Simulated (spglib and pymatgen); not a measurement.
Simulated powder pattern, Co Kα, λ = 1.79026 Å (kinematic, ideal powder, no thermal factors, no anomalous dispersion; the 14 strongest lines at most, above 1 %, up to 2θ = 90°):

```csv
2θ (°),I/Imax (%)
11.76,16
24.85,11
27.05,15
34.14,9.9
35.79,17
38.60,19
39.01,100
46.13,9.4
49.42,17
49.73,17
66.46,9.5
72.73,11
85.53,11
86.00,11
```

Problem. Pick the candidate that matches the pattern.
A. Pr(CoSi)2, I4/mmm (No. 139), a = b = 3.9380 Å, c = 10.0275 Å, α = β = γ = 90.00°
B. Pr(SiRh)2, I4/mmm (No. 139), a = b = 4.1065 Å, c = 10.1823 Å, α = β = γ = 90.00°
C. Pr(SiNi)2, I4/mmm (No. 139), a = b = 4.0587 Å, c = 9.5962 Å, α = β = γ = 90.00°
D. PrSi2Ag, Cmcm (No. 63), a = 4.2825 Å, b = 17.4794 Å, c = 4.2575 Å, α = β = γ = 90.00°

Solution. D, PrSi2Ag, Cmcm (No. 63), a = 4.2825 Å, b = 17.4794 Å, c = 4.2575 Å, α = β = γ = 90.00°

Other candidates: Pr(SiNi)2, DFT-relaxed, Materials Project mp-4439; Pr(SiRh)2, DFT-relaxed, Materials Project mp-4815; Pr(CoSi)2, DFT-relaxed, Materials Project mp-5112.

The structure is the DFT-relaxed one (GGA, GGA+U or r2SCAN) of Materials Project entry mp-1025554. By spglib and pymatgen, symprec 0.01 Å.
